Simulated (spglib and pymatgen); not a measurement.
Cs$_{2}$SnH$_{6}$O$_{12}$: trigonal, a = 7.8626 Å, b = 7.8626 Å, c = 5.0996 Å, α = 90.00°, β = 90.00°, γ = 120.00°.

**Question.** Compute d for (223) and (321) and their interplanar angle.

**Answer.** d(223) = 1.286 Å, d(321) = 1.494 Å, angle between normals 32.6°; both lie in the zone [-4 7 -2].

**Question.** Compute d for (001) and (021) and their interplanar angle.

**Answer.** d(001) = 5.100 Å, d(021) = 2.832 Å, angle between normals 56.3°; both lie in the zone [-1 0 0].

**Question.** Give the spacings of the planes (1 -2 3) and (021) and the angle between them.

**Answer.** d(1 -2 3) = 1.560 Å, d(021) = 2.832 Å, angle between normals 77.1°; both lie in the zone [-8 -1 2].

Coordinates from mp-1193049 of the Materials Project (computed, not measured). By spglib and pymatgen, symprec 0.01 Å.
